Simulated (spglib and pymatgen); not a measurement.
```yaml
crystal:
  lattice:
    - [10.15020, 0.00000, 0.00000]
    - [-5.07510, 8.79033, 0.00000]
    - [0.00000, 0.00000, 6.84952]
  atoms:
    - { symbol: Lu, position: [0.06679, 0.53339, 0.02306] }
    - { symbol: Lu, position: [0.53339, 0.06679, 0.52306] }
    - { symbol: Lu, position: [0.46661, 0.53339, 0.02306] }
    - { symbol: Lu, position: [0.93321, 0.46661, 0.52306] }
    - { symbol: Lu, position: [0.46661, 0.93321, 0.02306] }
    - { symbol: Lu, position: [0.53339, 0.46661, 0.52306] }
    - { symbol: Lu, position: [0.35775, 0.17887, 0.23099] }
    - { symbol: Lu, position: [0.17887, 0.35775, 0.73099] }
    - { symbol: Lu, position: [0.82113, 0.17887, 0.23099] }
    - { symbol: Lu, position: [0.64225, 0.82113, 0.73099] }
    - { symbol: Lu, position: [0.82113, 0.64225, 0.23099] }
    - { symbol: Lu, position: [0.17887, 0.82113, 0.73099] }
    - { symbol: Lu, position: [0.33333, 0.66667, 0.40908] }
    - { symbol: Lu, position: [0.66667, 0.33333, 0.90908] }
    - { symbol: Lu, position: [0.00000, 0.00000, 0.00491] }
    - { symbol: Lu, position: [0.00000, 0.00000, 0.50491] }
    - { symbol: In, position: [0.67297, 0.83648, 0.26907] }
    - { symbol: In, position: [0.83648, 0.67297, 0.76907] }
    - { symbol: In, position: [0.16352, 0.83648, 0.26907] }
    - { symbol: In, position: [0.32703, 0.16352, 0.76907] }
    - { symbol: In, position: [0.16352, 0.32703, 0.26907] }
    - { symbol: In, position: [0.83648, 0.16352, 0.76907] }
    - { symbol: Co, position: [0.33333, 0.66667, 0.79450] }
    - { symbol: Co, position: [0.66667, 0.33333, 0.29450] }
```

**Question.** What is the symmetry of this crystal? Give space group, standard cell and sites.

**Answer.** Hexagonal, point group 6mm, Pearson symbol hP24; the primitive cell holds 24 atoms. Sites, in one of the equivalent choices of origin:

Space group P6₃mc (No. 186); a = 10.1502 Å, b = 10.1502 Å, c = 6.8495 Å, α = 90.00°, β = 90.00°, γ = 120.00°

| atom | site | symmetry | x | y | z |
|---|---|---|---|---|---|
| Lu | 6c | .m. | 0.0668 | 0.5334 | 0.0231 |
| Lu | 6c | .m. | 0.3577 | 0.1789 | 0.2310 |
| Lu | 2b | 3m. | 0.3333 | 0.6667 | 0.4091 |
| Lu | 2a | 3m. | 0.0000 | 0.0000 | 0.0049 |
| In | 6c | .m. | 0.1635 | 0.3270 | 0.2691 |
| Co | 2b | 3m. | 0.6667 | 0.3333 | 0.2945 |

Coordinates from mp-1190756 of the Materials Project (computed, not measured). (spglib and pymatgen; tolerance 0.01 Å.)
